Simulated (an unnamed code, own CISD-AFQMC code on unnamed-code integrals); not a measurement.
CHNOSi, SMILES `N#C[Si]O` (excited triplet) (charge 0, multiplicity 3). This triplet is an excited state, 2.01 eV above the relaxed singlet at the level B3LYP/cc-pVTZ // PBE0-D3(BJ)/def2-TZVP (unnamed code).

Cartesian coordinates (Å):
```xyz
5

N      2.4616    -0.3164     0.1208
C      1.3798     0.0511    -0.0795
Si    -0.2592     0.6937    -0.4718
O     -1.5370     0.1498     0.3994
H     -2.0452    -0.5781     0.0311
```
Charge 0, spin multiplicity 3.

Frozen-core correlation energies in cc-pVDZ at a geometry from PBE0-D3(BJ)/def2-TZVP, on an HF energy of -456.65717 Ha (<S^2> = 2.11). Wave-function levels are from the unnamed code, the walk from an own CISD-AFQMC code on the unnamed code integrals (time step 0.005/Ha, trial state from CCSD amplitudes, largest double 0.07).

```tsv
level	correlation energy (mHa)
MP2	-507.6
CCSD	-533.7
CCSD(T)	-552.9
```

Q: What correlation energy does phaseless AFQMC give, and where does it lie among these levels?

A: -555.7 ± 0.4 mHa (one standard error). AFQMC minus each level: MP2 -48.0 mHa, CCSD -22.0 mHa, CCSD(T) -2.8 mHa. The trial state is poor here (a large double or spin contamination), so the constraint can bias the walk beyond its error bar.
